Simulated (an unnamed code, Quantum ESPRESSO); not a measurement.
## AgPt (P-6m2, 2 atoms in the cell) computed with different codes at matched settings

Self-consistent single point.

```
AgPt
1.0
    2.78305     0.00000     0.00000
   -1.39152     2.41019     0.00000
    0.00000     0.00000     4.79511
Ag Pt
1 1
Cartesian
  0.00000   0.00000   2.39756
  1.39153   0.80340   0.00000
```

Shared settings, as the unnamed code writes them: kpoints.mp_grid.grid = 11 11 6; magnetization.spin_orbit = true; scf.occupations.method = gaussian; scf.occupations.width = 0.1 eV. Potentials and cutoffs stand in the table.

| code | model | pressure (GPa) | cutoff |
|---|---|---|---|
| unnamed code | PBEsol with spin-orbit coupling, default PAW files made with PBE | -4.84 | default |
| Quantum ESPRESSO | PBEsol, spin-orbit coupling, PSlibrary fully relativistic ultrasoft (PBE) pseudopotentials | -4.63 | 50 Ry |

The spread over the programs that give each value: pressure within 0.21 GPa.

The unnamed code's pressure is given at a fixed set of plane waves, as the other plane-wave codes print theirs; with its correction for the finite basis it is -4.79 GPa.

The starting cell comes from a database of computed structures (which also holds hypothetical and non-ambient phases and stackings), without a prior relaxation at this level.

Left out of this page: ABINIT (failed or unconverged); Elk, FLEUR and SIESTA (not drawn, or without a comparable value).

Keys are those of the unnamed code.
